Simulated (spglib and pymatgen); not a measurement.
```cif
data_Ag8Cr4F28Ni4
_chemical_formula_sum 'Cr4 Ni4 Ag8 F28'
_space_group_name_H-M_alt 'Imma'
_space_group_IT_number 74
_space_group_name_Hall '-I 2b 2'
_cell_length_a 7.44889
_cell_length_b 10.55559
_cell_length_c 7.71572
_cell_angle_alpha 90.000
_cell_angle_beta 90.000
_cell_angle_gamma 90.000
loop_
_atom_site_label
_atom_site_type_symbol
_atom_site_symmetry_multiplicity
_atom_site_Wyckoff_symbol
_atom_site_fract_x
_atom_site_fract_y
_atom_site_fract_z
_atom_site_occupancy
Cr1 Cr 4 d 0.25000 0.25000 0.75000 1
Ni1 Ni 4 b 0.00000 0.00000 0.50000 1
Ag1 Ag 4 a 0.00000 0.00000 0.00000 1
Ag2 Ag 4 c 0.25000 0.25000 0.25000 1
F1 F 8 h 0.00000 0.09362 0.27253 1
F2 F 16 j 0.19662 0.12159 0.57896 1
F3 F 4 e 0.00000 0.75000 0.16500 1
```

Task: How many optical modes are there at Γ, of which symmetry, and which show in IR and Raman spectra?

Result: Point group mmm, 22 atoms in the primitive cell, 66 modes. Γ = 6Ag + 4B1g + 5B2g + 6B3g + 8Au + 14B1u + 12B2u + 11B3u. Acoustic: B1u + B2u + B3u. IR active: 13B1u + 11B2u + 10B3u. Raman active: 6Ag + 4B1g + 5B2g + 6B3g. Silent: 8Au. (Labels as in phonopy's character tables, standard setting.)

Structure: Materials Project mp-1213740, relaxed with DFT. Analysis: spglib and pymatgen, 0.01 Å.
